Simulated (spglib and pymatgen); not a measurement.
**Tb$_{6}$RhBr$_{10}$ structure problem**

The cell below is in an arbitrary setting: basis, origin, orientation and order of atoms are not standard.

```
Tb6RhBr10
1.0
    6.03680    12.08571    -8.52970
    4.90464     8.74236     0.00000
    7.33795     0.00000     0.00000
Br Rh Tb
10 1 6
Direct
  0.37858   0.61186   0.56267
  0.46858   0.71286   0.90947
  0.09118   0.35856   0.44877
  0.82758   0.07516   0.38217
  0.01398   0.26296   0.10657
  0.63658   0.90866   0.64587
  0.27758   0.54636   0.17317
  0.20048   0.42436   0.80717
  0.72658   0.00966   0.99267
  0.90468   0.19716   0.74817
  0.55258   0.81076   0.27767
  0.64358   0.42576   0.60117
  0.36958   0.13296   0.50587
  0.80288   0.60796   0.35697
  0.73558   0.48856   0.04947
  0.30228   0.01356   0.19837
  0.46158   0.19576   0.95417
```

What is the symmetry of this crystal? Give space group, standard cell and sites.

Triclinic, point group -1, Pearson symbol aP17; the primitive cell holds 17 atoms. Sites, in one of the equivalent choices of origin:

Space group P-1 (No. 2); a = 7.3380 Å, b = 9.0747 Å, c = 9.2312 Å, α = 108.42°, β = 97.04°, γ = 105.55°

```json
[
 {"atom": "Tb", "site": "2i", "symmetry": "1", "x": "0.3674", "y": "0.1392", "z": "0.1830"},
 {"atom": "Tb", "site": "2i", "symmetry": "1", "x": "0.9705", "y": "0.2940", "z": "0.0910"},
 {"atom": "Tb", "site": "2i", "symmetry": "1", "x": "0.1268", "y": "0.0475", "z": "0.7497"},
 {"atom": "Rh", "site": "1a", "symmetry": "-1", "x": "0.0000", "y": "0.0000", "z": "0.0000"},
 {"atom": "Br", "site": "2i", "symmetry": "1", "x": "0.3561", "y": "0.4606", "z": "0.2750"},
 {"atom": "Br", "site": "2i", "symmetry": "1", "x": "0.4499", "y": "0.8181", "z": "0.0840"},
 {"atom": "Br", "site": "2i", "symmetry": "1", "x": "0.7910", "y": "0.2615", "z": "0.3521"},
 {"atom": "Br", "site": "2i", "symmetry": "1", "x": "0.0879", "y": "0.3729", "z": "0.8260"},
 {"atom": "Br", "site": "2i", "symmetry": "1", "x": "0.2575", "y": "0.0864", "z": "0.4614"}
]
```

Coordinates from mp-1189825 of the Materials Project (computed, not measured). By spglib and pymatgen, symprec 0.01 Å.
